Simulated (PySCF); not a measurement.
HNa, charge +1, doublet, geometry from GFN2-xTB (such geometries of metal compounds can be far from the true shape) (a state made from the parent by changing its charge; the spin is typed, not shown lowest). Base run: B3LYP/3-21G (PySCF).

The PySCF input:
```python
from pyscf import gto, scf, dft

mol = gto.Mole()
mol.atom = '''
    Na   -0.00000000   -0.00000000   -0.20220570
    H     0.00000000    0.00000000    2.22426270
'''
mol.basis = '3-21g'
mol.charge = 1
mol.spin = 1
mol.verbose = 4
mol.build()

mf = dft.UKS(mol)
mf.xc = 'b3lyp'
mf.kernel()
mf.analyze()
```

The base run was repeated with changes; each row names its change, and settings that it needs were set with it.

```tsv
change	basis functions	E (Eh)	HOMO (eV)
base	15	-161.57442	-14.73
basis = cc-pVTZ-DK; relativity = spin-free X2C; nucleus = Gaussian (with mol.nucmod = 'G')	48	-162.81485	-14.82
basis = cc-pVTZ-DK; relativity = spin-free X2C	48	-162.81491	-14.82
basis = jorge-DZP-DKH; relativity = none	29	-162.57546	-14.79
basis = x2c-TZVPall; relativity = spin-free X2C; nucleus = Gaussian (with mol.nucmod = 'G')	38	-162.80877	-14.81
basis = x2c-TZVPall; relativity = spin-free X2C	38	-162.80883	-14.81
basis = cc-pVTZ-DK; relativity = none	48	-162.56672	-14.81
basis = jorge-DZP-DKH; relativity = spin-free X2C	29	-162.80465	-14.79
basis = jorge-DZP-DKH; relativity = spin-free X2C; nucleus = Gaussian (with mol.nucmod = 'G')	29	-162.80459	-14.79
basis = x2c-TZVPall; relativity = none	38	-162.57791	-14.80
```

Total energies compare only within one method and basis.

Open shells are given as the SCF converged; they aren't shown to be the lowest states, and a large step between rows can be another state.

Basis sets contracted for a relativistic Hamiltonian are a mismatch without it, so the rows without relativity aren't non-relativistic limits. No row has spin-orbit coupling; sets with core potentials leave out the core electrons.
